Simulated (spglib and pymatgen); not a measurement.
# Ho(FeSn)6 in Immm

```cif
data_Fe36Ho6Sn36
_chemical_formula_sum 'Ho6 Fe36 Sn36'
_space_group_name_H-M_alt 'Immm'
_space_group_IT_number 71
_space_group_name_Hall '-I 2 2'
_cell_length_a 5.43485
_cell_length_b 8.96173
_cell_length_c 28.13184
_cell_angle_alpha 90.000
_cell_angle_beta 90.000
_cell_angle_gamma 90.000
loop_
_atom_site_label
_atom_site_type_symbol
_atom_site_symmetry_multiplicity
_atom_site_Wyckoff_symbol
_atom_site_fract_x
_atom_site_fract_y
_atom_site_fract_z
_atom_site_occupancy
Ho1 Ho 4 j 0.50000 0.00000 0.16820 1
Ho2 Ho 2 a 0.00000 0.00000 0.00000 1
Fe1 Fe 8 k 0.25000 0.25000 0.25000 1
Fe2 Fe 4 h 0.50000 0.24660 0.00000 1
Fe3 Fe 16 o 0.24970 0.24600 0.08340 1
Fe4 Fe 8 l 0.00000 0.24700 0.16670 1
Sn1 Sn 4 j 0.50000 0.00000 0.05570 1
Sn2 Sn 4 j 0.00000 0.50000 0.22000 1
Sn3 Sn 4 j 0.00000 0.50000 0.11030 1
Sn4 Sn 4 g 0.00000 0.33700 0.00000 1
Sn5 Sn 8 l 0.00000 0.16290 0.33380 1
Sn6 Sn 4 i 0.00000 0.00000 0.22340 1
Sn7 Sn 4 i 0.00000 0.00000 0.11220 1
Sn8 Sn 4 i 0.00000 0.00000 0.44450 1
```

Problem. How many optical modes are there at Γ, of which symmetry, and which show in IR and Raman spectra?

Solution. Point group mmm, 39 atoms in the primitive cell, 117 modes. Γ = 16Ag + 7B1g + 12B2g + 16B3g + 8Au + 20B1u + 20B2u + 18B3u. Acoustic: B1u + B2u + B3u. IR active: 19B1u + 19B2u + 17B3u. Raman active: 16Ag + 7B1g + 12B2g + 16B3g. Silent: 8Au. (Labels as in phonopy's character tables, standard setting.)

Problem. State what symmetry allows for the dielectric, piezoelectric and elastic tensors.

Solution. 
* **Point group**: mmm
* **Centre of inversion**: yes
* **Chiral (Sohncke) group**: no
* **Spontaneous polarisation**: forbidden
* **Dielectric tensor**: 3 independent; non-zero ε11, ε22, ε33
* **Piezoelectric tensor**: all zero
* **Elastic tensor**: 9 independent; non-zero C11, C12, C13, C22, C23, C33, C44, C55, C66

(Cartesian frame: a along x, b in the xy plane; Voigt indices.)

Coordinates from mp-1172877 of the Materials Project (computed, not measured). Worked out with spglib and pymatgen to 0.01 Å.
